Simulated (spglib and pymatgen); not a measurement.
Consider the following.

```xyz
22
Lattice="3.7607 -5.2427 0.0000 3.7607 5.2427 0.0000 0.0000 0.0000 7.3910" Properties=species:S:1:pos:R:3 pbc="T T T"
Ho     3.4982     0.0000     0.0000
Ho     4.0232     0.0000     3.6955
Ho     5.5087     2.8017     1.8980
Ho     2.0127    -2.8017     5.5935
Ho     5.5087    -2.8017     5.4930
Ho     2.0127     2.8017     1.7975
Re     7.5116     0.0000     0.0000
Re     0.0098     0.0000     3.6955
O      1.3681     1.3432     3.4147
O      6.1532    -1.3432     7.1102
O      1.3681    -1.3432     3.9764
O      6.1532     1.3432     0.2809
O      3.7607     4.4815     1.8478
O      3.7607    -4.4815     5.5433
O      3.7607    -1.3673     1.8478
O      3.7607     1.3673     5.5433
O      5.9840    -1.2834     3.8766
O      1.5374     1.2834     0.1811
O      5.9840     1.2834     3.5144
O      1.5374    -1.2834     7.2100
O      3.7607     1.4449     1.8478
O      3.7607    -1.4449     5.5433
```

### Question
Find the space group, the conventional cell and the occupied Wyckoff positions.

### Answer
Orthorhombic, point group 222, Pearson symbol oS44; the primitive cell holds 22 atoms. Sites, in one of the equivalent choices of origin:

Space group C222₁ (No. 20); a = 7.521 Å, b = 10.485 Å, c = 7.391 Å, α = β = γ = 90.00°

```csv
atom,site,symmetry,x,y,z
Ho,4a,2..,0.4651,0.0000,0.0000
Ho,8c,1,0.2676,0.2672,0.2432
Re,4a,2..,0.9987,0.0000,0.0000
O,8c,1,0.1819,0.1281,0.4620
O,4b,.2.,0.0000,0.0726,0.7500
O,4b,.2.,0.0000,0.3696,0.2500
O,8c,1,0.2044,0.1224,0.0245
O,4b,.2.,0.0000,0.6378,0.2500
```

Structure: Materials Project mp-558969, relaxed with DFT. Analysis: spglib and pymatgen, 0.01 Å.
